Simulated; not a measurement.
Method: the program with frozen-core CCSD(T)/cc-pVTZ // r2SCAN-D4/def2-TZVP.

Input for the program:
```yaml
crystal:
  periodic: [false, false, false]
  atoms:
    - { symbol: Al, position_ang: [-0.00061, 0.549663, -0.000001] }
    - { symbol: H, position_ang: [1.372142, -0.273314, -0.000004] }
    - { symbol: H, position_ang: [-1.371531, -0.276348, 0.000005] }
basis:
  gaussian: { orbitals: cc-pVTZ }
correlation:
  method: ccsd_t
magnetization:
  spin_polarized: true
  initial_magnetization: 1
```

Output:

```
Functional definition: HF
367 factors; integrals over basis functions are off by at most 7.9e-4 eV
mean field evaluation 1: about -6612.6569 eV, gradient 6.3e0 eV
mean field evaluation 2: about -6612.6605 eV, gradient 6.3e0 eV
mean field evaluation 4: about -6613.3461 eV, gradient 6.8e-1 eV
mean field evaluation 8: about -6613.3597 eV, gradient 4.1e-3 eV
mean field evaluation 16: about -6613.3522 eV, gradient 2.9e-1 eV
mean field evaluation 32: about -6611.2217 eV, gradient 2.1e0 eV
mean field -6613.35970011 eV, -243.0364862829 hartree, gradient 1.0e-6 eV, S^2 0.754315; 1 other end points of the search recorded, 0 dependent functions left out
determinant -6613.35970011 eV, -243.0364862829 hartree, with singles and doubles -6615.80181758 eV, -243.1262324446 hartree
determinant -6611.35489729 eV, -242.9628111383 hartree, with singles and doubles -6614.01575208 eV, -243.0605957482 hartree
5 core orbitals not correlated
reference -6613.35970011 eV, -243.0364862829 hartree; 3, 2 occupied and 54, 55 virtual orbitals, 367 factors
second order -1.84888689 eV of doubles, -0.00000000 eV of singles
cycle   1  -2.35481974 eV  change   -1.8e-1 eV  update   1.8e-2
cycle   2  -2.35966327 eV  change   -4.8e-3 eV  update   5.3e-3
cycle   3  -2.36287286 eV  change   -3.2e-3 eV  update   2.2e-3
cycle   4  -2.36403347 eV  change   -1.2e-3 eV  update   6.5e-4
cycle   5  -2.36419503 eV  change   -1.6e-4 eV  update   2.2e-4
cycle   6  -2.36422613 eV  change   -3.1e-5 eV  update   9.0e-5
cycle   7  -2.36425394 eV  change   -2.8e-5 eV  update   3.2e-5
cycle   8  -2.36425566 eV  change   -1.7e-6 eV  update   9.5e-6
cycle   9  -2.36425448 eV  change    1.2e-6 eV  update   2.9e-6
perturbative correction -0.04135498 eV, -0.0015197676 hartree
Total energy: -6615.76530957 eV, -243.1248908000 hartree
```

Cost: about 1.0 core-seconds (a rough figure).
